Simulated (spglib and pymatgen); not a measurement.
## LaB2Ir2C in I4/mmm

Space group I4/mmm (No. 139); a = b = 3.894 Å, c = 10.513 Å, α = β = γ = 90.00°

```
atom  site  symmetry       x       y       z
----  ----  --------  ------  ------  ------
La      2a     4/mmm  0.0000  0.0000  0.0000
B       4e       4mm  0.0000  0.0000  0.3557
Ir      4d      -4m2  0.0000  0.5000  0.2500
C       2b     4/mmm  0.0000  0.0000  0.5000
```

In the conventional cell, repeated periodically, the La atom at (0.0000, 0.0000, 0.0000) of the first cell is replaced by Sc; no atom relaxes.

**Question.** Give the symmetry of the changed crystal and its independent sites.

**Answer.** Tetragonal, point group 4/mmm (order 16, from 16), Pearson symbol tP12. (No energy is implied.) Sites in one of the equivalent settings:

Space group P4/mmm (No. 123); a = b = 3.894 Å, c = 10.513 Å, α = β = γ = 90.00°

```json
[
 {"atom": "Sc", "site": "1a", "symmetry": "4/mmm", "x": "0.0000", "y": "0.0000", "z": "0.0000"},
 {"atom": "B", "site": "2g", "symmetry": "4mm", "x": "0.0000", "y": "0.0000", "z": "0.3557"},
 {"atom": "B", "site": "2h", "symmetry": "4mm", "x": "0.5000", "y": "0.5000", "z": "0.1443"},
 {"atom": "Ir", "site": "4i", "symmetry": "2mm.", "x": "0.0000", "y": "0.5000", "z": "0.2500"},
 {"atom": "C", "site": "1c", "symmetry": "4/mmm", "x": "0.5000", "y": "0.5000", "z": "0.0000"},
 {"atom": "La", "site": "1d", "symmetry": "4/mmm", "x": "0.5000", "y": "0.5000", "z": "0.5000"},
 {"atom": "C", "site": "1b", "symmetry": "4/mmm", "x": "0.0000", "y": "0.0000", "z": "0.5000"}
]
```

Structure: Materials Project mp-5992, relaxed with DFT. By spglib and pymatgen, symprec 0.01 Å.
